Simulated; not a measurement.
A self-consistent single point of MnSi (R3, 8 atoms in the cell) with the unnamed code.

Method of the run: PBE (plane waves, PAW; the unnamed code).

```
MnSi
1.0
    4.54632     0.00000     0.00000
    0.00000     4.54632     0.00000
    0.00000     0.00000     4.54632
Mn Si
4 4
Cartesian
  3.92347   2.89601   1.65031
  1.65031   3.92347   2.89601
  0.65171   0.65171   0.65171
  2.89601   1.65031   3.92347
  0.70468   1.56848   2.97784
  2.97784   0.70468   1.56848
  3.84164   3.84164   3.84164
  1.56848   2.97784   0.70468
```
Moments meant for the start (each program seeds them in its own way; μB, in the order of the atoms Mn Mn Mn Mn Si Si Si Si): 1.0 1.0 1.0 1.0 0.0 0.0 0.0 0.0.

Reference input (self-consistent single point, DFT, PBE, plane waves, default PAW files): basis.ecutwfc = 420 eV; kpoints.mp_grid.grid = 5 5 5; hamiltonian.xc = pbe; hamiltonian.pseudopotentials = {kind: paw} (the program's default PAW files); magnetization.spin_polarized = true; scf.occupations.method = gaussian; scf.occupations.width = 0.1 eV. This run's input differs from it in these lines:

```diff
@@ -28,3 +28,3 @@
     method: gaussian
-    width: 0.1
+    width: 0.02
 output:
```

The program printed (abridged):

```
SCF iter   1: F=—  HF=-18139.994249 eV  |F-HF|=—  |Δ(HF+E_count)|=         —  Δρ=4.94e-2 (↑4.94e-2 ↓4.31e-2)  dr2=5.37e0  dr2_m=1.45e-1  M=3.462 μB ∫|m|=3.788 μB  β_m=0.30  ethr=3.10e-3  ⟨swp⟩=6.5  Hψ=8304  notcnv=0
Mixer restart at iter 1: flushing history
all-band conjugate gradients solve this SCF's bands
preconditioner: auto → Kerker (q_TF=auto, 2.633 Å⁻¹)
spin=Collinear: Kerker preconditioning applied to the charge; magnetization (m = ρ↑ − ρ↓) channel mixes plain (no charge-response kernel on spin).
   [... lines left out ...]
SCF iter  11: F=—  HF=-18142.255431 eV  |F-HF|=—  |Δ(HF+E_count)|=   1.76e-7  Δρ=3.91e-6 (↑3.91e-6 ↓1.51e-6)  dr2=3.00e-8  dr2_m=1.91e-9  M=3.999 μB ∫|m|=4.664 μB  β_m=0.93  ethr=8.74e-10  ⟨swp⟩=2.0  Hψ=3218  notcnv=0  defer=175
SCF iter  12: F=-18142.255431 eV  HF=-18142.255431 eV  |F-HF|=3.79e-8  |Δ(HF+E_count)|=   4.81e-9  Δρ=3.44e-6 (↑2.59e-6 ↓3.44e-6)  dr2=4.13e-8  dr2_m=2.85e-10  M=3.999 μB ∫|m|=4.664 μB  ethr=3.95e-11  ⟨swp⟩=8.4  Hψ=8545  notcnv=0
SCF 1 converged in 12 iterations: F = -18142.255431 eV  dr2 = 4.13e-8
Magnetization: 3.9985 μB (39.9993 up, 36.0007 down)
Absolute magnetization: 4.6644 μB (∫|ρ↑−ρ↓|, with the PAW one-centre terms)
Spin contamination: 0.0741 ħ² per cell (⟨S²⟩ above its minimum at these occupations)
Per-site moments (μB) at R_I (Å): [(1.0049836403562746, 0.948478773152081), (1.004983640356274, 0.948478773152081), (1.0603483557646693, 0.9691048352421099), (1.004983640356275, 0.948478773152081), (-0.04297611175642719, 0.948478773152081), [...]
Free energy (F): -18142.255431 eV
Internal energy: -18142.255015 eV  (E = F + TS)
E sigma→0 (E₀):  -18142.255223 eV
Entropy (-TS):   -0.000416 eV (-0.052 meV/atom)
Fermi energy:    15.689645 eV
--- Forces (eV/Å), atoms counted from 1 ---
  atom   1  Mn     0.13070939    -0.07416221     0.10773606
   [... lines left out ...]
  atom   8  Si     0.01062958     0.10511225     0.02310451
--- Stress (GPa, compression-positive) ---
       -4.184805      -0.067472      -0.067471
       -0.067471      -4.184805      -0.067472
       -0.067472      -0.067471      -4.184805
  P = ⅓ Tr σ = -4.1848 GPa (-41.848 kbar)
  The stress holds the Pulay correction. Without it, at fixed plane waves, as pw.x and ABINIT print it: P = -4.2308 GPa
```

The run converged in 12 iterations. Against the reference run the free energy rises by 1.0 meV/atom, the pressure hardly changes (-4.26 to -4.18 GPa), the largest force moves little (0.814 to 0.808 eV/Å) and the size of the net moment moves little (0.49 to 0.50 μB/atom).

The starting cell has typed, rounded lattice constants, without a prior relaxation at this level. Its lattice was rescaled by up to half a per cent. One atom was moved a little off its site on purpose. The magnetic order is the one reached from the typed start; others were not searched systematically. With a pressure of about -4 GPa the cell is away from its equilibrium volume at this level. The unnamed code's pressure includes its estimate of the finite-basis (Pulay) stress.

Cost on one core of a shared machine: roughly 30 s.

Keys are those of the unnamed code.
